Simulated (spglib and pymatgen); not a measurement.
Space group Pbcm (No. 57); a = 6.316 Å, b = 7.193 Å, c = 11.213 Å, α = 90.00°, β = 90.00°, γ = 90.00°

```json
[
 {"atom": "Nd", "site": "4c", "symmetry": "2..", "x": "0.6118", "y": "0.2500", "z": "0.0000"},
 {"atom": "Nd", "site": "4d", "symmetry": "..m", "x": "0.1123", "y": "0.0383", "z": "0.2500"},
 {"atom": "Si", "site": "4c", "symmetry": "2..", "x": "0.1130", "y": "0.2500", "z": "0.0000"},
 {"atom": "Te", "site": "4d", "symmetry": "..m", "x": "0.4025", "y": "0.4232", "z": "0.2500"},
 {"atom": "O", "site": "8e", "symmetry": "1", "x": "0.2676", "y": "0.0771", "z": "0.0354"},
 {"atom": "O", "site": "8e", "symmetry": "1", "x": "0.0479", "y": "0.7696", "z": "0.1149"}
]
```

The cell is strained by -2 % along [010]; perpendicular directions and fractional coordinates are kept.

### Question
Give the symmetry of the changed crystal and its independent sites.

### Answer
Orthorhombic, point group mmm (order 8, from 8), Pearson symbol oP32. (No energy is implied.) Sites in one of the equivalent settings:

Space group Pbcm (No. 57); a = 6.316 Å, b = 7.049 Å, c = 11.213 Å, α = 90.00°, β = 90.00°, γ = 90.00°

```tsv
atom	site	symmetry	x	y	z
Nd	4c	2..	0.6118	0.2500	0.0000
Nd	4d	..m	0.1123	0.0383	0.2500
Si	4c	2..	0.1130	0.2500	0.0000
Te	4d	..m	0.4025	0.4231	0.2500
O	8e	1	0.2676	0.0771	0.0354
O	8e	1	0.0479	0.7696	0.1149
```

Structure: Materials Project mp-18542, relaxed with DFT. By spglib and pymatgen, symprec 0.01 Å.
